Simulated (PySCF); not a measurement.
Gas-phase reaction: 3 B(OCH3)3 + C6H6 → (HBO2)3 + 3 CH3CHO (ethanal) + 3 C3H6 (propylene)

Computed with PySCF and rigid-rotor harmonic-oscillator thermochemistry at 1 bar. S°(298 K) at PBE0/def2-TZVP differs from the NASA 1993 table for (HBO2)3 (+10 J/mol/K); whether the harmonic model or the table's entry is off was not settled. † marks an energy on the PBE0/def2-TZVP geometry and frequencies; other levels use their own. MP2 and CCSD(T) freeze the core. 6-31G* has spherical d functions here. All species are closed-shell singlets. B3LYP is the form with VWN-RPA correlation. MP2 isn't extrapolated to the basis-set limit; its ΔH°(298 K) is -41.2 kJ in def2-SVP and -40.0 kJ in def2-TZVPP. CCSD(T) isn't extrapolated to the basis-set limit. The harmonic model lacks anharmonicity and excited electronic states, which grow with temperature; levels with a mode under 35 cm⁻¹ are left out. Internal rotation in B(OCH3)3, (HBO2)3, CH3CHO (ethanal), C3H6 (propylene) is treated as a harmonic vibration of one conformer, which makes the entropy rough.

```csv
level,"ΔE electronic, kJ","ΔH°(298 K), kJ","ΔS°(298 K), J/K","ΔG°(1200 K), kJ"
B3LYP/def2-TZVP†,-37,-86,474,-649
BLYP/def2-TZVP†,-82,-130,474,-694
CCSD(T)/def2-SVP†,-9,-58,474,-621
HF/6-31G*,19,-36,509,-643
M06-2X/def2-TZVP†,54,6,474,-558
MP2/def2-TZVPP†,9,-40,474,-604
PBE0/def2-SVP†,54,5,474,-559
PBE0/def2-TZVP,10,-39,474,-603
ωB97M-V/def2-TZVP†,6,-43,474,-607
```
ΔH° is lowest at BLYP/def2-TZVP† and highest at M06-2X/def2-TZVP†. No reference value is set beside these.
